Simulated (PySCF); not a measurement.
Gas-phase reaction: 3 CCl4 + C = 4 CCl3

Energies from PySCF, thermal terms from the rigid-rotor harmonic-oscillator model, ideal gas at 1 bar. The comparison is the NASA 1993 polynomial table, which mixes measured and estimated data. † marks an energy on the PBE0/def2-TZVP geometry and frequencies. MP2 freezes the core. Open shells (unrestricted): C (multiplicity 3), CCl3 (multiplicity 2); the rest are closed-shell singlets. Spin-orbit splitting is ignored; it lowers the true energy and changes the entropy of C. MP2 isn't extrapolated to the basis-set limit. The table's entry may be an old estimate for CCl3 (not checked at source).

MP2/def2-SVP† gives ΔH°(298 K) = -106.8 kJ.

Question: What does PBE0/def2-SVP† give, and where does the table lie?

Answer: PBE0/def2-SVP†: -229.5 kJ. Table: -111.3 kJ.
